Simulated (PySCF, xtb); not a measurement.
Sn(H)3(NMe2) (C2H9NSn), SMILES C[N](C)[SnH3].

Harmonic wavenumbers (cm⁻¹) from GFN2-xTB (xtb) at its own minimum, in rising order: 120, 189, 228, 244, 289, 302, 401, 475, 484, 646, 676, 682, 975, 1057, 1094, 1137, 1193, 1231, 1422, 1430, 1476, 1484, 1506, 1508, 1516, 1747, 1841, 2878, 2880, 2959, 2963, 3002, 3004.

### Question
What does PySCF with PBE-D3(BJ)/def2-SVP give at its own minimum? (Estimate from the structure and the level; the computed values follow.)

### Answer
102, 149, 207, 257, 262, 298, 461, 481, 512, 654, 682, 687, 966, 1050, 1077, 1117, 1211, 1217, 1376, 1391, 1395, 1412, 1429, 1446, 1788, 1858, 1875, 2842, 2847, 2929, 2935, 3025, 3026. Paired by order, the mean absolute difference is 39 cm⁻¹ and the zero-point energies are 61.5 and 61.4 kcal/mol.
